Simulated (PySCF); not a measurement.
Isomers of C3H4O. All species are isolated molecules in the gas phase. One relaxed conformer stands for each flexible species; it need not be the lowest. Strings in code marks are SMILES.

Quantity: electronic energy of isomers of C3H4O relative to `C=CC=O` (C–C–C–O torsion 180°), in kcal/mol.

Level 1: B3LYP/6-311+G** // PBE-D3(BJ)/def2-TZVP (PySCF)
Level 2: PBE/6-31G* // PBE-D3(BJ)/def2-TZVP (PySCF)
Level 3: SVWN5/6-31G* // PBE-D3(BJ)/def2-TZVP (PySCF)
Level 4: HF/STO-3G // PBE-D3(BJ)/def2-TZVP (PySCF)

```
species                              level 1     level 2     level 3     level 4
--------------------------------  ----------  ----------  ----------  ----------
`C=C1CO1`                               32.1  (withheld)  (withheld)        15.7
`C#COC`                                 43.7        45.4  (withheld)  (withheld)
`CC=C=O`                          (withheld)       -2.94       -3.95       -4.25
`C#CCO`                                 30.5        38.7  (withheld)        21.6
`OC1=CC1` (H–O–C–C torsion 180°)        45.3        42.6        36.5        37.3
`O=C1CC1`                               21.0        14.8        11.0        4.50
`C=C=CO`                                23.9        27.0        23.8  (withheld)
`C1[C@@H]2O[C@H]12`                     61.7  (withheld)        44.1        37.8
`CC#CO`                                 30.7        34.4  (withheld)        15.4
`OC1C=C1` (H–O–C–C torsion 114°)        44.8  (withheld)        40.4        40.7
```

Q: Some entries are withheld; supply them.

A: 
- `C=C1CO1`, level 2: 25.8
- `C=C1CO1`, level 3: 22.0
- `C#COC`, level 3: 42.8
- `C#COC`, level 4: 21.9
- `CC=C=O`, level 1: -0.89
- `C#CCO`, level 3: 37.0
- `C=C=CO`, level 4: 28.9
- `C1[C@@H]2O[C@H]12`, level 2: 51.2
- `CC#CO`, level 3: 30.6
- `OC1C=C1` (H–O–C–C torsion 114°), level 2: 45.8
